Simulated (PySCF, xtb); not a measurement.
H₄O₄Zr, SMILES [OH][Zr]([OH])([OH])[OH], multiplicity 1. Other conformers were not sampled.

Harmonic wavenumbers (cm⁻¹) from GFN2-xTB in xtb at its own minimum, in rising order: 75, 95, 97, 98, 138, 190, 192, 200, 271, 433, 451, 452, 463, 521, 542, 556, 556, 3518, 3519, 3521, 3524.

**Question.** What does r2SCAN-D4/def2-SVP run with PySCF give at its own minimum? (Estimate from the structure and the level; the computed values follow.)

**Answer.** 160, 160, 160, 170, 170, 170, 174, 174, 248, 248, 280, 280, 280, 713, 715, 715, 715, 3996, 3996, 3996, 4002. Paired by order, the mean absolute difference is 177 cm⁻¹ and the zero-point energies are 27.7 and 30.8 kcal/mol.
